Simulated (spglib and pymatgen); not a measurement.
Simulated powder pattern, Cu Kα, λ = 1.54184 Å (kinematic, ideal powder, no thermal factors, no anomalous dispersion; the 14 strongest lines at most, above 1 %, up to 2θ = 90°):

```json
[
 {"2θ (°)": "20.18", "I/Imax (%)": "52"},
 {"2θ (°)": "23.36", "I/Imax (%)": "35"},
 {"2θ (°)": "24.95", "I/Imax (%)": "71"},
 {"2θ (°)": "25.84", "I/Imax (%)": "37"},
 {"2θ (°)": "27.81", "I/Imax (%)": "59"},
 {"2θ (°)": "29.48", "I/Imax (%)": "39"},
 {"2θ (°)": "29.57", "I/Imax (%)": "45"},
 {"2θ (°)": "31.53", "I/Imax (%)": "49"},
 {"2θ (°)": "32.29", "I/Imax (%)": "74"},
 {"2θ (°)": "33.52", "I/Imax (%)": "42"},
 {"2θ (°)": "33.71", "I/Imax (%)": "34"},
 {"2θ (°)": "34.60", "I/Imax (%)": "100"},
 {"2θ (°)": "39.24", "I/Imax (%)": "49"},
 {"2θ (°)": "46.49", "I/Imax (%)": "63"}
]
```

### Question
Which structure gives this pattern?
(A) InP, P6₃mc (No. 186), a = b = 4.1681 Å, c = 6.8400 Å, α = β = 90.00°, γ = 120.00°
(B) In6S7, P2₁/m (No. 11), a = 9.1607 Å, b = 3.9071 Å, c = 17.4010 Å, α = γ = 90.00°, β = 101.94°
(C) PbS, R3m, hexagonal axes (No. 160), a = b = 4.2253 Å, c = 10.3558 Å, α = β = 90.00°, γ = 120.00°
(D) WS2, P-6m2 (No. 187), a = b = 3.1835 Å, c = 16.9506 Å, α = β = 90.00°, γ = 120.00°

### Answer
B, In6S7, P2₁/m (No. 11), a = 9.1607 Å, b = 3.9071 Å, c = 17.4010 Å, α = γ = 90.00°, β = 101.94°

Other candidates: PbS, DFT-relaxed, Materials Project mp-1057015; InP, DFT-relaxed, Materials Project mp-966800; WS2, DFT-relaxed, Materials Project mp-1023937.

The structure is the DFT-relaxed one (GGA, GGA+U or r2SCAN) of Materials Project entry mp-555853. By spglib and pymatgen, symprec 0.01 Å.
